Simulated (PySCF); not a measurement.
Gas-phase reaction: 2 O3 + 4 SnHCl → SnCl4 + 3 SnO2 + 2 H2

Method: PySCF energies plus ideal-gas RRHO corrections (1 bar). † marks an energy on the PBE0/def2-TZVP geometry and frequencies. MP2 and CCSD(T) freeze the core. All species are closed-shell singlets. Sn: scalar-relativistic def2 core potential, no spin-orbit coupling. SnHCl, SnO2: computed as isolated molecules; such fragments, hydroxides, amides, oligomers or adducts are transient or little studied in the gas. MP2 isn't extrapolated to the basis-set limit; its ΔH°(298 K) is -727.2 kJ in def2-SVP and -898.6 kJ in def2-TZVPP. CCSD(T) isn't extrapolated to the basis-set limit; its ΔH°(298 K) is -597.4 kJ in def2-SVP and -794.4 kJ in def2-TZVPP. The harmonic model lacks anharmonicity and excited electronic states, which grow with temperature; levels with a mode under 35 cm⁻¹ are left out. Strong static correlation: O3. Soft modes under 120 cm⁻¹ make the harmonic entropy rough for SnCl4. Warning, large T1 diagnostic: O3, SnO2 (CCSD(T)/def2-SVP†).

ΔH° and ΔS° at 298 K: CCSD(T)/def2-SVP† -597 kJ, -174 J/K; HF/def2-TZVP† -691 kJ, -174 J/K; M06-2X/def2-TZVP† -824 kJ, -174 J/K; MP2/def2-SVP† -727 kJ, -174 J/K.

**Question.** With the heat capacities included, give log10 K (1 bar) at 500, 800, 1000, 1400, 2500 K from CCSD(T)/def2-SVP†, HF/def2-TZVP†, M06-2X/def2-TZVP†, MP2/def2-SVP†.

**Answer.** 
```json
[
 {"T (K)": "500", "CCSD(T)/def2-SVP†": "53.6", "HF/def2-TZVP†": "63.3", "M06-2X/def2-TZVP†": "77.3", "MP2/def2-SVP†": "67.2"},
 {"T (K)": "800", "CCSD(T)/def2-SVP†": "30.8", "HF/def2-TZVP†": "36.9", "M06-2X/def2-TZVP†": "45.6", "MP2/def2-SVP†": "39.3"},
 {"T (K)": "1000", "CCSD(T)/def2-SVP†": "23.3", "HF/def2-TZVP†": "28.2", "M06-2X/def2-TZVP†": "35.2", "MP2/def2-SVP†": "30.1"},
 {"T (K)": "1400", "CCSD(T)/def2-SVP†": "14.8", "HF/def2-TZVP†": "18.3", "M06-2X/def2-TZVP†": "23.3", "MP2/def2-SVP†": "19.7"},
 {"T (K)": "2500", "CCSD(T)/def2-SVP†": "5.7", "HF/def2-TZVP†": "7.7", "M06-2X/def2-TZVP†": "10.5", "MP2/def2-SVP†": "8.4"}
]
```
